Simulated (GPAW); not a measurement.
## Si/Mo(110): work function by functional and basis

How far do functional and basis move the work function of Si/Mo(110)?

Method: GPAW, PAW setups; slab in vacuum, relaxation, in the first sound run; inputs show where later runs differ, in GPAW 26.7.0.

## 1. The structure

The cell holds 5 atoms: 4 Mo and 1 Si. Cell: a = 2.728 Å, b = 2.728 Å, c = 24.976 Å, α = 90.0°, β = 90.0°, γ = 70.5°. Vacuum lies along c.

Structure file:

```cif
data_structure
_symmetry_space_group_name_H-M 'P 1'
_symmetry_Int_Tables_number 1
_cell_length_a 2.7280
_cell_length_b 2.7280
_cell_length_c 24.9760
_cell_angle_alpha 90.000
_cell_angle_beta 90.000
_cell_angle_gamma 70.529
_cell_volume 175.24
loop_
_atom_site_label
_atom_site_type_symbol
_atom_site_fract_x
_atom_site_fract_y
_atom_site_fract_z
_atom_site_occupancy
Mo1 Mo 0.00000 0.00000 0.32031 1
Mo2 Mo 0.50000 0.50000 0.40949 1
Mo3 Mo 0.00000 0.00000 0.49867 1
Mo4 Mo 0.50000 0.50000 0.58785 1
Si5 Si 0.00000 0.00000 0.67969 1
```

## 2. Relaxing the atoms

The atoms are relaxed first, since the surface dipole, and with it the work function, follows the positions of the outer layers. The lowest 2 atoms are held at bulk positions and keep their forces.

run.py reads:

```python
import json
import numpy as np
from ase import Atoms
from ase.constraints import FixAtoms
from ase.optimize import BFGS
from gpaw import GPAW, PW

slab = Atoms(
    ['Mo', 'Mo', 'Mo', 'Mo', 'Si'],
    positions=[
        [0.00000, 0.00000, 8.00000],
        [2.22739, -0.00000, 10.22739],
        [0.00000, 0.00000, 12.45477],
        [2.22739, -0.00000, 14.68216],
        [0.00000, 0.00000, 16.97599]],
    cell=[[2.22739, -1.575, 0.0], [2.22739, 1.575, 0.0], [0.0, 0.0, 24.97599]],
    pbc=[True, True, False])

slab.calc = GPAW(mode=PW(400), xc='PBE', kpts={'size': (12, 12, 1), 'gamma': True},
                 occupations={'name': 'fermi-dirac', 'width': 0.1}, nbands='200%',
                 convergence={'density': 1e-05}, maxiter=200,
                 poissonsolver={'dipolelayer': 'xy'},
                 symmetry={'tolerance': 1e-3, 'extra_ids': [1, 1, 0, 0, 0]}, txt='slab.txt')
result = {}
slab.set_constraint(FixAtoms([0, 1]))
path = []
opt = BFGS(slab, maxstep=0.2)
opt.attach(lambda: path.append((slab.get_potential_energy(), slab.positions.tolist(), slab.get_forces().tolist())))
result['relaxed'] = bool(opt.run(fmax=0.03, steps=40))
result['path'] = path
energy = slab.get_potential_energy()
fermi = slab.calc.get_fermi_level()
v = slab.calc.get_electrostatic_potential().mean((0, 1)) - fermi
n = slab.calc.get_pseudo_density().mean((0, 1))
L = slab.cell[2, 2]
z = np.arange(len(v)) * L / len(v)
low, high = slab.positions[:, 2].min(), slab.positions[:, 2].max()
below, above = np.interp([low - 5.8, high + 5.8], z, v)
slopes = [np.interp(x, z, np.gradient(v, z)) for x in (low - 5.8, high + 5.8)]
eps = np.array([[slab.calc.get_eigenvalues(k, s) for k in range(len(slab.calc.get_ibz_k_points()))]
                for s in range(slab.calc.get_number_of_spins())]) - fermi
top, bottom = eps[eps < 0].max(), eps[eps > 0].min()
dipole = slab.get_dipole_moment()[2]
print(f'energy {energy:.4f} eV, Fermi level {fermi:.4f} eV, dipole {dipole:.5f} e A')
print(f'potential 5.8 A off the faces, from the Fermi level: lower {below:.4f} eV, upper {above:.4f} eV')
print(f'slope of the potential there: lower {slopes[0]:.5f}, upper {slopes[1]:.5f} eV/A')
print(f'nearest levels on the mesh: {top:.4f} and {bottom:.4f} eV')
print('magnetic moment', round(slab.get_magnetic_moment(), 3))
result.update(energy=energy, fermi=fermi, dipole=dipole, below=below, above=above, slopes=slopes, edges=[top, bottom],
              z=z.tolist(), v=v.tolist(), n=n.tolist(), positions=slab.positions.tolist(),
              forces=slab.get_forces(apply_constraint=False).tolist(), moments=slab.get_magnetic_moments().tolist())
json.dump(result, open('result.json', 'w'))
```

Launch:

```
$ OMP_NUM_THREADS=1 OPENBLAS_NUM_THREADS=1 python run.py
```

What it wrote:

```text
Step          Energy          fmax
BFGS:    0      -48.527979        0.908567
BFGS:    1      -48.549331        0.825848
BFGS:    2      -48.607044        0.506165
BFGS:    3      -48.612795        0.267622
BFGS:    4      -48.615422        0.192656
BFGS:    5      -48.620264        0.118496
BFGS:    6      -48.620667        0.120276
BFGS:    7      -48.622924        0.144066
BFGS:    8      -48.624835        0.152178
BFGS:    9      -48.627100        0.076096
BFGS:   10      -48.627423        0.019034
energy -48.5730 eV, Fermi level 2.8656 eV, dipole -0.02268 e A
potential 5.8 A off the faces, from the Fermi level: lower 4.6353 eV, upper 5.2211 eV
slope of the potential there: lower -0.00024, upper 0.00011 eV/A
nearest levels on the mesh: -0.0140 and 0.0107 eV
magnetic moment 0.0
```

The job ended after 47 min (1 thread of Arm Neoverse V1, shared host; peak memory 0.33 GiB).

Relaxation path:

```
step  energy less that of the first step (eV)  largest force (eV/Å)
   1                                   0.0000                0.9086
   2                                  -0.0214                0.8258
   3                                  -0.0783                0.5062
   4                                  -0.0843                0.2676
   5                                  -0.0871                0.1927
   6                                  -0.0920                0.1185
   7                                  -0.0924                0.1203
   8                                  -0.0946                0.1441
   9                                  -0.0964                0.1522
  10                                  -0.0987                0.0761
  11                                  -0.0990                0.0190
```

The atoms that moved most (Å):

```
atom     dx     dy      dz  length
 Si5  0.000  0.000  -0.193   0.193
 Mo4  0.000  0.000   0.008   0.008
```

Final coordinates:

```xyz
5
Lattice="2.2274 -1.5750 0.0000 2.2274 1.5750 0.0000 0.0000 0.0000 24.9760" Properties=species:S:1:pos:R:3
Mo    0.0000    0.0000    8.0000
Mo    2.2274    0.0000   10.2274
Mo    0.0000    0.0000   12.4592
Mo    2.2274    0.0000   14.6906
Si    0.0000    0.0000   16.7832
```

Numbers from this step:

| Quantity | Value |
| --- | --- |
| dipole along the normal | -0.02268 e·Å |
| levels nearest the Fermi level on the mesh | -0.01404, 0.01069 eV from the Fermi level |
| upper work function | 5.221 eV |
| lower work function | 4.635 eV |

The electrostatic potential energy of an electron (without an applied field's), less the Fermi level, planar mean by z:

```
z (Å)  electrostatic potential energy of an electron (without an applied field's), less the Fermi level, planar mean (eV)
  0.0                                                                                                                4.93
  0.5                                                                                                                4.64
  1.0                                                                                                                4.64
  1.5                                                                                                                4.64
  2.0                                                                                                                4.64
  2.5                                                                                                                4.64
  3.0                                                                                                                4.63
  3.5                                                                                                                4.63
  4.0                                                                                                                4.63
  4.5                                                                                                                4.62
  5.0                                                                                                                4.58
  5.5                                                                                                                4.46
  6.0                                                                                                                4.07
  6.5                                                                                                                2.80
  7.0                                                                                                               -1.18
  7.5                                                                                                               -13.5
  8.0                                                                                                               -28.0
  8.5                                                                                                               -13.7
  9.0                                                                                                               -2.53
  9.5                                                                                                               -6.75
 10.0                                                                                                               -24.4
 10.5                                                                                                               -22.8
 11.0                                                                                                               -5.75
 11.5                                                                                                               -2.95
 12.0                                                                                                               -15.4
 12.5                                                                                                               -28.3
 13.0                                                                                                               -12.3
 13.5                                                                                                               -2.28
 14.0                                                                                                               -7.57
 14.5                                                                                                               -25.3
 15.0                                                                                                               -21.4
 15.5                                                                                                               -5.17
 16.0                                                                                                               -3.49
 16.5                                                                                                               -14.2
 17.0                                                                                                               -15.7
 17.5                                                                                                               -2.87
 18.0                                                                                                                2.98
 18.5                                                                                                                4.65
 19.0                                                                                                                5.08
 19.5                                                                                                                5.19
 20.0                                                                                                                5.21
 20.5                                                                                                                5.22
 21.0                                                                                                                5.22
 21.5                                                                                                                5.22
 22.0                                                                                                                5.22
 22.5                                                                                                                5.22
 23.0                                                                                                                5.22
 23.5                                                                                                                5.22
 24.0                                                                                                                5.22
 24.5                                                                                                                5.22
```

The pseudo valence density, planar mean by z:

```
z (Å)  pseudo valence density, planar mean (e/Å³)
  4.0                                      1.5e-4
  4.5                                      5.1e-4
  5.0                                     0.00165
  5.5                                     0.00555
  6.0                                      0.0175
  6.5                                      0.0544
  7.0                                       0.188
  7.5                                       0.747
  8.0                                        1.90
  8.5                                       0.778
  9.0                                       0.337
  9.5                                       0.469
 10.0                                        1.54
 10.5                                        1.41
 11.0                                       0.431
 11.5                                       0.344
 12.0                                       0.889
 12.5                                        1.96
 13.0                                       0.718
 13.5                                       0.327
 14.0                                       0.506
 14.5                                        1.64
 15.0                                        1.30
 15.5                                       0.407
 16.0                                       0.304
 16.5                                       0.283
 17.0                                       0.255
 17.5                                       0.216
 18.0                                      0.0872
 18.5                                      0.0245
 19.0                                     0.00625
 19.5                                     0.00155
 20.0                                      3.7e-4
 20.5                                      9.2e-5
```

The relaxation lowered the energy of the cell by 0.0990 eV (energies extrapolated to zero smearing; the optimiser's log prints free energies). The largest force left on a free atom is 0.019 eV/Å.

## 3. Plane waves, PBE

With the geometry fixed, the planar mean of the potential gives the vacuum level on each side.

This step: GPAW, PAW setups; slab in vacuum (GPAW 26.7.0).

Edit run.py of step 2 so:

```diff
@@ -3,4 +3,2 @@
 from ase import Atoms
-from ase.constraints import FixAtoms
-from ase.optimize import BFGS
 from gpaw import GPAW, PW
@@ -12,5 +10,5 @@
         [2.22739, -0.00000, 10.22739],
-        [0.00000, 0.00000, 12.45477],
-        [2.22739, -0.00000, 14.68216],
-        [0.00000, 0.00000, 16.97599]],
+        [0.00000, 0.00000, 12.45923],
+        [2.22739, -0.00000, 14.69055],
+        [0.00000, -0.00000, 16.78319]],
     cell=[[2.22739, -1.575, 0.0], [2.22739, 1.575, 0.0], [0.0, 0.0, 24.97599]],
@@ -22,10 +20,4 @@
                  poissonsolver={'dipolelayer': 'xy'},
-                 symmetry={'tolerance': 1e-3, 'extra_ids': [1, 1, 0, 0, 0]}, txt='slab.txt')
+                 symmetry={'tolerance': 1e-3}, txt='slab.txt')
 result = {}
-slab.set_constraint(FixAtoms([0, 1]))
-path = []
-opt = BFGS(slab, maxstep=0.2)
-opt.attach(lambda: path.append((slab.get_potential_energy(), slab.positions.tolist(), slab.get_forces().tolist())))
-result['relaxed'] = bool(opt.run(fmax=0.03, steps=40))
-result['path'] = path
 energy = slab.get_potential_energy()
```

What it wrote:

```text
energy -48.5730 eV, Fermi level 2.8657 eV, dipole -0.02266 e A
potential 5.8 A off the faces, from the Fermi level: lower 4.6354 eV, upper 5.2209 eV
slope of the potential there: lower -0.00024, upper 0.00011 eV/A
nearest levels on the mesh: -0.0140 and 0.0107 eV
magnetic moment 0.0
```

The job ended after 5.1 min (1 thread; peak memory 0.33 GiB).

This step gave:

```
dipole along the normal                    : -0.02266 e·Å
levels nearest the Fermi level on the mesh : -0.01405, 0.01069 eV from the Fermi level
```

The electrostatic potential energy of an electron (without an applied field's), less the Fermi level, planar mean by z:

z (Å), electrostatic potential energy of an electron (without an applied field's), less the Fermi level, planar mean (eV) and a bar from the least value:
```
      0.0        4.9 ##############################
      0.5        4.6 #############################
      1.0        4.6 #############################
      1.5        4.6 #############################
      2.0        4.6 #############################
      2.5        4.6 #############################
      3.0        4.6 #############################
      3.5        4.6 #############################
      4.0        4.6 #############################
      4.5        4.6 #############################
      5.0        4.6 #############################
      5.5        4.5 #############################
      6.0        4.1 #############################
      6.5        2.8 ############################
      7.0       -1.2 ########################
      7.5      -13.5 #############
      8.0      -28.0 
      8.5      -13.7 #############
      9.0       -2.5 #######################
      9.5       -6.8 ###################
     10.0      -24.4 ###
     10.5      -22.8 #####
     11.0       -5.7 ####################
     11.5       -2.9 #######################
     12.0      -15.4 ############
     12.5      -28.3 
     13.0      -12.3 ##############
     13.5       -2.3 #######################
     14.0       -7.6 ###################
     14.5      -25.3 ###
     15.0      -21.4 ######
     15.5       -5.2 #####################
     16.0       -3.5 ######################
     16.5      -14.2 #############
     17.0      -15.7 ###########
     17.5       -2.9 #######################
     18.0        3.0 ############################
     18.5        4.7 #############################
     19.0        5.1 ##############################
     19.5        5.2 ##############################
     20.0        5.2 ##############################
     20.5        5.2 ##############################
     21.0        5.2 ##############################
     21.5        5.2 ##############################
     22.0        5.2 ##############################
     22.5        5.2 ##############################
     23.0        5.2 ##############################
     23.5        5.2 ##############################
     24.0        5.2 ##############################
     24.5        5.2 ##############################
```

The pseudo valence density, planar mean oscillates, so the rows of the table below give means over windows of 2.29 Å about each position, cut where the curve ends. Its maxima inside the range that stand out by 2 % of the span (Å: e/Å³): 7.9: 1.93, 10.2: 1.98, 12.5: 1.98, 14.8: 1.92. Its minima: 9.2: 0.322, 11.4: 0.325, 13.5: 0.320.

Table of pseudo valence density, planar mean by z; means over each step:

```
z (Å)  pseudo valence density, planar mean (e/Å³)
 3.44                                      1.1e-4
 5.72                                      0.0242
 8.02                                       0.854
10.30                                       0.879
12.59                                       0.880
14.88                                       0.877
17.18                                       0.213
19.46                                     0.00640
21.75                                      1.0e-5
```

Force by atom:

```
atom  x (eV/Å)  y (eV/Å)  z (eV/Å)   size
 Mo1     0.000     0.000     0.523  0.523
 Mo2     0.000     0.000    -0.526  0.526
 Mo3     0.000     0.000     0.002  0.002
 Mo4     0.000     0.000    -0.018  0.018
 Si5     0.000     0.000     0.019  0.019
```

The potential is flat to 2.4e-4 eV/Å where it is read, so the vacuum is wide enough.

(Continued in part 2 of 3.)

[Logs are printed without paths, hosts, clocks, repeated set-up lines and the standing remarks that a program may print on its own settings, such as how far it seeks lower states.]

[Hosts, paths, dates, database ids (printed as entryN), source tags and the programs' standing remarks are cut or masked in the printed files.]
